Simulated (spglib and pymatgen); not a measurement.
## SbPt$_{7}$: one structure

A powder of SbPt7 is cubic.

Simulated powder pattern, Cu Kα1, λ = 1.54056 Å (kinematic, ideal powder, no thermal factors, no anomalous dispersion; the 18 strongest lines at most, above 1 %, up to 2θ = 90°):

```
2θ (°)  I/Imax (%)
------  ----------
19.22          1.3
39.02          100
45.36           49
66.10           33
79.51           40
83.81           12
```

Task: What lattice and cell parameters give these lines?

Result: With 1/d² = (h² + k² + l²)/a², the values of sin²θ stand in the ratios 3 : 12 : 16 : 32 : 44 : 48. Centring F, a = 7.990 Å, b = 7.990 Å, c = 7.990 Å, α = 90.00°, β = 90.00°, γ = 90.00°. Lines: 19.22° (111), 39.02° (222), 45.36° (400), 66.10° (440), 79.51° (622), 83.81° (444). The structure behind the pattern has space group Fm-3m (No. 225); the lines alone need not fix it.

Structure: Materials Project mp-1030, relaxed with DFT. (spglib and pymatgen; tolerance 0.01 Å.)
